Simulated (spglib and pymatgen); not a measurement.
RbPrS₂ in R-3m

Space group R-3m, hexagonal axes (No. 166); a = 4.250 Å, b = 4.250 Å, c = 23.058 Å, α = 90.00°, β = 90.00°, γ = 120.00°

```
atom  site  symmetry       x       y       z
----  ----  --------  ------  ------  ------
Rb      3a       -3m  0.0000  0.0000  0.0000
Pr      3b       -3m  0.0000  0.0000  0.5000
S       6c        3m  0.0000  0.0000  0.2332
```

**Question.** Describe the stacking of atomic layers parallel to (012) and the surface mesh of an ideal cut.

**Answer.** Surface mesh 4.250 Å × 8.068 Å, angle 90.0°, area 34.29 Å². The stacking repeats (up to a lateral shift) every 3.506 Å. Layers (atoms within 0.1 Å grouped), per mesh:

```csv
layer,height (Å),atoms,gap to next (Å)
1,0.00,Rb Pr,1.64
2,1.64,S,0.24
3,1.87,S,1.64
```

Structure: Materials Project mp-9362, relaxed with DFT. Worked out with spglib and pymatgen to 0.01 Å.
